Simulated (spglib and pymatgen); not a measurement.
Space group R-3m, hexagonal axes (No. 166); a = 5.657 Å, b = 5.657 Å, c = 28.913 Å, α = 90.00°, β = 90.00°, γ = 120.00°

```tsv
atom	site	symmetry	x	y	z
Ba	3a	-3m	0.0000	0.0000	0.0000
Nb	6c	3m	0.0000	0.0000	0.1311
V	6c	3m	0.0000	0.0000	0.4000
O	9d	.2/m	0.5000	0.5000	0.5000
O	18h	.m	0.1610	0.3220	0.0843
O	6c	3m	0.0000	0.0000	0.3419
```

### Question
How many optical modes are there at Γ, of which symmetry, and which show in IR and Raman spectra?

### Answer
Point group -3m, 16 atoms in the primitive cell, 48 modes. Γ = 5A1g + A2g + 6Eg + 2A1u + 8A2u + 10Eu. Acoustic: A2u + Eu. IR active: 7A2u + 9Eu. Raman active: 5A1g + 6Eg. Silent: A2g + 2A1u. (Labels as in phonopy's character tables, standard setting.)

Structure: Materials Project mp-1188841, relaxed with DFT. Worked out with spglib and pymatgen to 0.01 Å.
